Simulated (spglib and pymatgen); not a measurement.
```yaml
crystal:
  lattice:
    - [2.79836, 1.61563, 6.69953]
    - [-2.79836, 1.61563, 6.69953]
    - [0.00000, -3.23127, 6.69953]
  atoms:
    - { symbol: Sr, position: [0.00000, 0.00000, 0.00000] }
    - { symbol: Sr, position: [0.20300, 0.20300, 0.20300] }
    - { symbol: Sr, position: [0.79700, 0.79700, 0.79700] }
    - { symbol: As, position: [0.59366, 0.59366, 0.59366] }
    - { symbol: As, position: [0.40634, 0.40634, 0.40634] }
    - { symbol: O, position: [0.26918, 0.76526, 0.26918] }
    - { symbol: O, position: [0.73082, 0.23474, 0.73082] }
    - { symbol: O, position: [0.26918, 0.26918, 0.76526] }
    - { symbol: O, position: [0.73082, 0.73082, 0.23474] }
    - { symbol: O, position: [0.76526, 0.26918, 0.26918] }
    - { symbol: O, position: [0.23474, 0.73082, 0.73082] }
    - { symbol: O, position: [0.67752, 0.67752, 0.67752] }
    - { symbol: O, position: [0.32248, 0.32248, 0.32248] }
```

Task: Give the reciprocal lattice vectors (with 2π) and the volume of the Brillouin zone.

Result: rows in 1/Å:
```
 1.1227   0.6482   0.3126
-1.1227   0.6482   0.3126
 0.0000  -1.2963   0.3126
```

Zone volume 1.365 Å⁻³.

Task: How many irreducible k-points remain of a Γ-centred 10×10×10 mesh, with time reversal?

Result: 116 of 1000.

Coordinates from mp-755082 of the Materials Project (computed, not measured). By spglib and pymatgen, symprec 0.01 Å.
